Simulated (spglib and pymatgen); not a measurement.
Space group C2/m (No. 12); a = 8.889 Å, b = 8.166 Å, c = 7.747 Å, α = γ = 90.00°, β = 116.58°

| atom | site | symmetry | x | y | z |
|---|---|---|---|---|---|
| Hg | 4e | -1 | 0.2500 | 0.2500 | 0.0000 |
| Hg | 4i | m | 0.2933 | 0.0000 | 0.5716 |
| P | 4i | m | 0.1381 | 0.5000 | 0.0843 |
| Cl | 4h | 2 | 0.5000 | 0.2226 | 0.5000 |
| Cl | 4i | m | 0.1076 | 0.0000 | 0.2212 |

Problem. Expand the sites to the full conventional cell.

Solution. 20 atoms, in fractional coordinates:

```
atom       x       y       z
----  ------  ------  ------
Hg    0.2500  0.2500  0.0000
Hg    0.2500  0.7500  0.0000
Hg    0.7500  0.2500  0.0000
Hg    0.7500  0.7500  0.0000
Hg    0.2067  0.5000  0.4284
Hg    0.2933  0.0000  0.5716
Hg    0.7067  0.0000  0.4284
Hg    0.7933  0.5000  0.5716
P     0.1381  0.5000  0.0843
P     0.3619  0.0000  0.9157
P     0.6381  0.0000  0.0843
P     0.8619  0.5000  0.9157
Cl    0.0000  0.2774  0.5000
Cl    0.0000  0.7226  0.5000
Cl    0.5000  0.2226  0.5000
Cl    0.5000  0.7774  0.5000
Cl    0.1076  0.0000  0.2212
Cl    0.3924  0.5000  0.7788
Cl    0.6076  0.5000  0.2212
Cl    0.8924  0.0000  0.7788
```

Structure: Materials Project mp-29679, relaxed with DFT. By spglib and pymatgen, symprec 0.01 Å.
